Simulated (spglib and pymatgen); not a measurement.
Space group P6₃mc (No. 186); a = 6.000 Å, b = 6.000 Å, c = 14.995 Å, α = 90.00°, β = 90.00°, γ = 120.00°

```csv
atom,site,symmetry,x,y,z
Ba,2b,3m.,0.3333,0.6667,0.3991
Ba,2b,3m.,0.3333,0.6667,0.1018
Ba,2a,3m.,0.0000,0.0000,0.2497
Nd,2a,3m.,0.0000,0.0000,0.0017
Ru,2b,3m.,0.6667,0.3333,0.3343
Ir,2b,3m.,0.6667,0.3333,0.1668
O,6c,.m.,0.3569,0.1785,0.4072
O,6c,.m.,0.3550,0.1775,0.0908
O,6c,.m.,0.5096,0.0192,0.2508
```

Q: How many optical modes are there at Γ, of which symmetry, and which show in IR and Raman spectra?

A: Point group 6mm, 30 atoms in the primitive cell, 90 modes. Γ = 12A1 + 3A2 + 12B1 + 3B2 + 15E1 + 15E2. Acoustic: A1 + E1. IR active: 11A1 + 14E1. Raman active: 11A1 + 14E1 + 15E2. Silent: 3A2 + 12B1 + 3B2. (Labels as in phonopy's character tables, standard setting.)

Structure: Materials Project mp-1228241, relaxed with DFT. Worked out with spglib and pymatgen to 0.01 Å.
